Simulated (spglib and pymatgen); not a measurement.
Space group I4/mmm (No. 139); a = b = 3.767 Å, c = 19.932 Å, α = β = γ = 90.00°

```tsv
atom	site	symmetry	x	y	z
La	4e	4mm	0.0000	0.0000	0.3696
La	2a	4/mmm	0.0000	0.0000	0.0000
Ni	4d	-4m2	0.0000	0.5000	0.2500
B	4e	4mm	0.0000	0.0000	0.1999
N	4e	4mm	0.0000	0.0000	0.1273
N	2b	4/mmm	0.0000	0.0000	0.5000
```

List the strongest reflections for Ag Kα radiation (λ = 0.560885 Å).

Simulated powder pattern, Ag Kα, λ = 0.560885 Å (kinematic, ideal powder, no thermal factors, no anomalous dispersion; the 30 strongest lines at most, above 1 %, up to 2θ = 30°):

```tsv
2θ (°)	I/Imax (%)	hkl
8.69	2.2	(101)
9.82	100	(103)
11.76	57	(105)
12.09	38	(110)
12.51	39	(112)
12.93	45	(008)
13.71	37	(114)
14.18	4.6	(107)
15.51	42	(116)
17.13	47	(200)
17.73	21	(118)
19.78	57	(213)+(1 0 11)
20.24	6.5	(1 1 10)
20.82	24	(215)
21.51	42	(208)
22.30	2.6	(217)
22.78	4.5	(1 0 13)
22.95	7.9	(1 1 12)
24.31	16	(220)
25.81	13	(1 1 14)
26.02	5.4	(0 0 16)+(2 0 12)
26.28	28	(2 1 11)+(303)
27.08	5.7	(305)
27.23	7.3	(310)
27.43	7.5	(312)
27.63	19	(228)
28.01	8.4	(314)
28.64	4.6	(2 1 13)
28.78	4.5	(1 1 16)
28.97	12	(316)
```

Structure: Materials Project mp-6114, relaxed with DFT. By spglib and pymatgen, symprec 0.01 Å.
